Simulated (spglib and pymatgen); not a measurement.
Simulated powder pattern, Fe Kα, λ = 1.93735 Å (kinematic, ideal powder, no thermal factors, no anomalous dispersion; the 14 strongest lines at most, above 1 %, up to 2θ = 90°):

| 2θ (°) | I/Imax (%) |
|---|---|
| 28.61 | 59 |
| 28.76 | 25 |
| 39.91 | 24 |
| 41.02 | 100 |
| 41.88 | 16 |
| 48.81 | 19 |
| 59.23 | 42 |
| 59.57 | 23 |
| 67.16 | 16 |
| 73.22 | 20 |
| 74.13 | 18 |
| 75.46 | 14 |
| 75.90 | 40 |
| 88.97 | 15 |

Pick the candidate that matches the pattern.
A) Na3TiF6, P2₁/c (No. 14), a = 5.5009 Å, b = 5.6862 Å, c = 9.5861 Å, α = γ = 90.00°, β = 123.93°
B) Na2NbF6, P4₂/mnm (No. 136), a = b = 4.9887 Å, c = 10.2595 Å, α = β = γ = 90.00°
C) NaVF3, Pnma (No. 62), a = 5.6769 Å, b = 7.7997 Å, c = 5.4209 Å, α = β = γ = 90.00°
D) VOF3, P-42₁m (No. 113), a = b = 8.0787 Å, c = 3.9066 Å, α = β = γ = 90.00°

C, NaVF3, Pnma (No. 62), a = 5.6769 Å, b = 7.7997 Å, c = 5.4209 Å, α = β = γ = 90.00°

Other candidates: Na2NbF6, DFT-relaxed, Materials Project mp-9753; Na3TiF6, DFT-relaxed, Materials Project mp-1210257; VOF3, DFT-relaxed, Materials Project mp-764274.

Coordinates from mp-1120756 of the Materials Project (computed, not measured). By spglib and pymatgen, symprec 0.01 Å.
